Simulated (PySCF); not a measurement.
Gas-phase reaction: 2 In(CH3)2NH2 + C4H8 (cis-2-butene) + 2 NH3 = 2 In(CH3)3.NH3 + 2 CH2NH

Method: PySCF energies plus ideal-gas RRHO corrections (1 bar). S°(298 K) at PBE0/def2-TZVP differs from the NASA 1993 table for C4H8 (cis-2-butene) (-6 J/mol/K); whether the harmonic model or the table's entry is off was not settled. † marks an energy on the PBE0/def2-TZVP geometry and frequencies. MP2 and CCSD(T) freeze the core. All species are closed-shell singlets. B3LYP is the form with VWN-RPA correlation. In: scalar-relativistic def2 core potential, no spin-orbit coupling. Adducts (In(CH3)3.NH3) have no counterpoise correction, and HF, PBE, BLYP, B3LYP and PBE0 lack dispersion. Methyl groups turn as free rotors in In(CH3)2NH2. In(CH3)2NH2, In(CH3)3.NH3, CH2NH: computed as isolated molecules; such fragments, hydroxides, amides, oligomers or adducts are transient or little studied in the gas. MP2 isn't extrapolated to the basis-set limit; its ΔH°(298 K) is 56.9 kJ in def2-SVP and 100.8 kJ in def2-TZVPP. CCSD(T) isn't extrapolated to the basis-set limit. The harmonic model lacks anharmonicity and excited electronic states, which grow with temperature; levels with a mode under 35 cm⁻¹ are left out. Internal rotation in C4H8 (cis-2-butene) is treated as a harmonic vibration of one conformer, which makes the entropy rough. Soft modes under 120 cm⁻¹ make the harmonic entropy rough for In(CH3)2NH2, In(CH3)3.NH3.

```json
[
 {"level": "B3LYP/def2-TZVP†", "ΔE electronic, kJ": "108", "ΔH°(298 K), kJ": "110", "ΔS°(298 K), J/K": "-67", "ΔG°(2000 K), kJ": "179"},
 {"level": "BLYP/def2-TZVP†", "ΔE electronic, kJ": "105", "ΔH°(298 K), kJ": "107", "ΔS°(298 K), J/K": "-67", "ΔG°(2000 K), kJ": "175"},
 {"level": "CCSD(T)/def2-SVP†", "ΔE electronic, kJ": "37", "ΔH°(298 K), kJ": "39", "ΔS°(298 K), J/K": "-67", "ΔG°(2000 K), kJ": "108"},
 {"level": "M06-2X/def2-TZVP†", "ΔE electronic, kJ": "94", "ΔH°(298 K), kJ": "96", "ΔS°(298 K), J/K": "-67", "ΔG°(2000 K), kJ": "164"},
 {"level": "MP2/def2-TZVPP†", "ΔE electronic, kJ": "98", "ΔH°(298 K), kJ": "101", "ΔS°(298 K), J/K": "-67", "ΔG°(2000 K), kJ": "169"},
 {"level": "PBE/def2-TZVP†", "ΔE electronic, kJ": "110", "ΔH°(298 K), kJ": "113", "ΔS°(298 K), J/K": "-67", "ΔG°(2000 K), kJ": "181"},
 {"level": "r2SCAN/def2-TZVP†", "ΔE electronic, kJ": "103", "ΔH°(298 K), kJ": "105", "ΔS°(298 K), J/K": "-67", "ΔG°(2000 K), kJ": "173"},
 {"level": "LDA/def2-TZVP†", "ΔE electronic, kJ": "124", "ΔH°(298 K), kJ": "126", "ΔS°(298 K), J/K": "-67", "ΔG°(2000 K), kJ": "194"},
 {"level": "ωB97M-V/def2-TZVP†", "ΔE electronic, kJ": "87", "ΔH°(298 K), kJ": "89", "ΔS°(298 K), J/K": "-67", "ΔG°(2000 K), kJ": "157"},
 {"level": "ωB97X-V/def2-TZVP†", "ΔE electronic, kJ": "94", "ΔH°(298 K), kJ": "96", "ΔS°(298 K), J/K": "-67", "ΔG°(2000 K), kJ": "165"}
]
```
ΔH° is lowest at CCSD(T)/def2-SVP† and highest at LDA/def2-TZVP†. No reference value is set beside these.
